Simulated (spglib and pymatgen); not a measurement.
```yaml
crystal:
  lattice:
    - [-2.29982, 2.29982, 5.14576]
    - [2.29982, -2.29982, 5.14576]
    - [2.29982, 2.29982, -5.14576]
  atoms:
    - { symbol: Ba, position: [0.99989, 0.99989, 0.00000] }
    - { symbol: Ge, position: [0.24621, 0.74621, 0.50000] }
    - { symbol: Ge, position: [0.74621, 0.24621, 0.50000] }
    - { symbol: Ge, position: [0.60089, 0.60089, 0.00000] }
    - { symbol: Pt, position: [0.35152, 0.35152, 0.00000] }
```

Question: Give the reciprocal lattice vectors (with 2π) and the volume of the Brillouin zone.

Answer: rows in 1/Å:
```
0.0000  1.3660  0.6105
1.3660  0.0000  0.6105
1.3660  1.3660  0.0000
```

Zone volume 2.278 Å⁻³.

Question: Reduce the Γ-centred 10×10×10 Monkhorst–Pack mesh by symmetry and time reversal: how many points are left?

Answer: 102 of 1000.

The structure is the DFT-relaxed one (GGA, GGA+U or r2SCAN) of Materials Project entry mp-22346. By spglib and pymatgen, symprec 0.01 Å.
